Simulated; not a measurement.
PBE against PBE0 for Al(Me)3(NH3). Each level is taken at its own relaxed geometries (where no basis is named, def2-TZVP; DFT functionals carry a dispersion term only where D3 is named).

The structure compared is the lowest at PBE0 among those that both levels reach and that pass the checks made (modes over 15 cm⁻¹, clear bonding, no singlet with degenerate open orbitals and, where defined, T1 under 0.022 for singlets or 0.03 for open shells and <S²> within 0.1 of the pure value). Its geometry at PBE0:

```xyz
17

Al    -0.1900     0.0933     0.1603
C      0.0364     2.0407    -0.1371
H      1.0271     2.4085     0.1555
H     -0.6865     2.6111     0.4575
H     -0.1262     2.3388    -1.1797
C      0.4373    -0.6340     1.8951
H      1.4286    -0.2647     2.1838
H      0.4810    -1.7296     1.9119
H     -0.2417    -0.3452     2.7056
C     -1.7799    -0.7654    -0.6563
H     -2.6919    -0.4895    -0.1144
H     -1.7351    -1.8608    -0.6367
H     -1.9436    -0.4653    -1.6982
N      1.3003    -0.6384    -1.0968
H      1.3276    -1.6527    -1.0783
H      2.2140    -0.2977    -0.8158
H      1.1424    -0.3491    -2.0566
```
Charge 0, spin multiplicity 1.

```json
[
 {"quantity": "mean C–Al bond of the singlet (Å)", "PBE": "(withheld)", "r2SCAN": "1.981", "B3LYP (VWN5)": "1.989", "PBE0": "1.983"},
 {"quantity": "mean C–H bond of the singlet (Å)", "PBE": "(withheld)", "r2SCAN": "1.097", "B3LYP (VWN5)": "1.096", "PBE0": "1.096"},
 {"quantity": "mean N–Al bond of the singlet (Å)", "PBE": "(withheld)", "r2SCAN": "2.077", "B3LYP (VWN5)": "2.103", "PBE0": "2.082"},
 {"quantity": "mean N–H bond of the singlet (Å)", "PBE": "(withheld)", "r2SCAN": "1.016", "B3LYP (VWN5)": "1.016", "PBE0": "1.015"},
 {"quantity": "highest mode of the singlet (cm⁻¹)", "PBE": "(withheld)", "r2SCAN": "3568", "B3LYP (VWN5)": "3555", "PBE0": "3606"},
 {"quantity": "harmonic zero-point energy of the singlet (kcal/mol)", "PBE": "(withheld)", "r2SCAN": "90.35", "B3LYP (VWN5)": "90.46", "PBE0": "90.89"}
]
```

**Question.** Estimate the withheld PBE values from the levels shown.

**Answer.** 
- mean C–Al bond of the singlet (Å), PBE: 1.994
- mean C–H bond of the singlet (Å), PBE: 1.103
- mean N–Al bond of the singlet (Å), PBE: 2.106
- mean N–H bond of the singlet (Å), PBE: 1.024
- highest mode of the singlet (cm⁻¹), PBE: 3488
- harmonic zero-point energy of the singlet (kcal/mol), PBE: 88.32

PBE − PBE0: mean C–Al bond of the singlet (Å) +0.011; mean C–H bond of the singlet (Å) +0.007; mean N–Al bond of the singlet (Å) +0.023; mean N–H bond of the singlet (Å) +0.009; highest mode of the singlet (cm⁻¹) -118; harmonic zero-point energy of the singlet (kcal/mol) -2.57.

Singlets are unrestricted at PBE, r2SCAN, B3LYP (VWN5), PBE0. Only some starts were tried; other isomers or loose complexes may lie lower. Multiplicity 3 is left out (unconverged or unlike at the two levels, or too high above the lowest end found). Multiplicity 5 is left out (unconverged or unlike at the two levels, or too high above the lowest end found). Modes are matched by rank, not by symmetry. 

PBE0 is itself an approximate functional, so these are differences between two approximations. Differences are taken before rounding.
Bonds are judged by distance (1.2 times the sum of covalent radii, 1.32 for bridging hydrogen, 1.5 where pieces are held stiffly; atoms across a flat four-ring of two O, N, S or halogen bridges, and doubly bridged s-block atoms, are not joined).
